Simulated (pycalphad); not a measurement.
CALPHAD calculation (pycalphad, COST 507 light-alloy database (1999)), 1 atm. These are 1990s assessments: newer ones move some temperatures and phases. Diffusion is slow at the low end, where real alloys seldom reach equilibrium.

Problem. How does the equilibrium phase assembly of Al-0.79Ta (at.%) change on cooling from 1577 °C to 227 °C?

Solution. 
```tsv
T (°C)	phases above	phases below
1137.3	LIQUID	AL3M_D022 + LIQUID
660.9	AL3M_D022 + LIQUID	AL3M_D022 + FCC_A1
```
Changes were sought between steps of 25 K, so a narrower field can be missed.

Database names, with the compositions (at.%) that they take in these runs: AL3M_D022: Al 75 Ta 25. FCC_A1 is fcc.
